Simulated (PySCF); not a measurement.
Gas-phase reaction: 4 H2 + 2 CCl4 → CH3CCl3 + 5 HCl

Computed with PySCF (xtb for GFN2) and rigid-rotor harmonic-oscillator thermochemistry at 1 bar. † marks an energy on the PBE0/def2-TZVP geometry and frequencies; other levels use their own. MP2 freezes the core. All species are closed-shell singlets. B3LYP is the form with VWN-RPA correlation. MP2 isn't extrapolated to the basis-set limit.

```
level               ΔH°(298 K), kJ
------------------  --------------
B3LYP/def2-TZVP†                 …
GFN2-xTB                         …
MP2/def2-TZVPP†               -415
r2SCAN/def2-TZVP†             -393
LDA/def2-TZVP†                -367
ωB97X-V/def2-TZVP†               …
```

### Question
Complete the blanks.

### Answer

- B3LYP/def2-TZVP†, ΔH°(298 K), kJ: -428
- GFN2-xTB, ΔH°(298 K), kJ: -344
- ωB97X-V/def2-TZVP†, ΔH°(298 K), kJ: -409
